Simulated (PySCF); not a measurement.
Gas-phase reaction: 3 Sn(CH₃)₄ + C₆H₆ = 3 SnH₂ + 6 C₃H₆ (propylene)

Computed with PySCF (xtb for GFN2) and rigid-rotor harmonic-oscillator thermochemistry at 1 bar. † marks an energy on the PBE0/def2-TZVP geometry and frequencies; other levels use their own. MP2 and CCSD(T) freeze the core. All species are closed-shell singlets. B3LYP is the form with VWN-RPA correlation. Sn: scalar-relativistic def2 core potential, no spin-orbit coupling. SnH₂: computed as isolated molecules; such fragments, hydroxides, amides, oligomers or adducts are transient or little studied in the gas. MP2 isn't extrapolated to the basis-set limit. CCSD(T) isn't extrapolated to the basis-set limit.

| level | ΔH°(298 K), kJ |
|---|---|
| B3LYP/def2-TZVP† | 636 |
| CCSD(T)/def2-SVP† | [?] |
| GFN2-xTB | -114 |
| HF/def2-TZVP† | 573 |
| MP2/def2-SVP† | [?] |
| MP2/def2-TZVPP† | [?] |
| PBE/def2-TZVP† | 746 |
| PBE0/def2-TZVP | [?] |
| r2SCAN/def2-TZVP† | 829 |
| ωB97M-V/def2-TZVP† | 799 |
| ωB97X-V/def2-TZVP† | 834 |

Question: Complete the blanks.

Answer: 
- CCSD(T)/def2-SVP†, ΔH°(298 K), kJ: 666
- MP2/def2-SVP†, ΔH°(298 K), kJ: 811
- MP2/def2-TZVPP†, ΔH°(298 K), kJ: 951
- PBE0/def2-TZVP, ΔH°(298 K), kJ: 799
